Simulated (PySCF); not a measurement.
Gas-phase reaction: 2 SnH₃Cl + 2 SnF₄ ⇌ 3 SnH₂F₂ + SnCl₂ + F₂

Computed with PySCF (xtb for GFN2) and rigid-rotor harmonic-oscillator thermochemistry at 1 bar. † marks an energy on the PBE0/def2-TZVP geometry and frequencies; other levels use their own. CCSD(T) freezes the core. All species are closed-shell singlets. Sn: scalar-relativistic def2 core potential, no spin-orbit coupling. SnH₃Cl, SnH₂F₂: computed as isolated molecules; such fragments, hydroxides, amides, oligomers or adducts are transient or little studied in the gas. CCSD(T) isn't extrapolated to the basis-set limit.

```csv
level,"ΔH°(298 K), kJ"
CCSD(T)/def2-TZVPP†,(withheld)
GFN2-xTB,(withheld)
HF/def2-TZVP†,565
M06-2X/def2-TZVP†,539
PBE/def2-SVP,433
PBE/def2-TZVP†,460
PBE0/def2-QZVP†,(withheld)
PBE0/def2-TZVP,499
ωB97M-V/def2-TZVP†,(withheld)
```

**Question.** Fill in the missing entries.

**Answer.** 
- CCSD(T)/def2-TZVPP†, ΔH°(298 K), kJ: 523
- GFN2-xTB, ΔH°(298 K), kJ: 135
- PBE0/def2-QZVP†, ΔH°(298 K), kJ: 508
- ωB97M-V/def2-TZVP†, ΔH°(298 K), kJ: 512
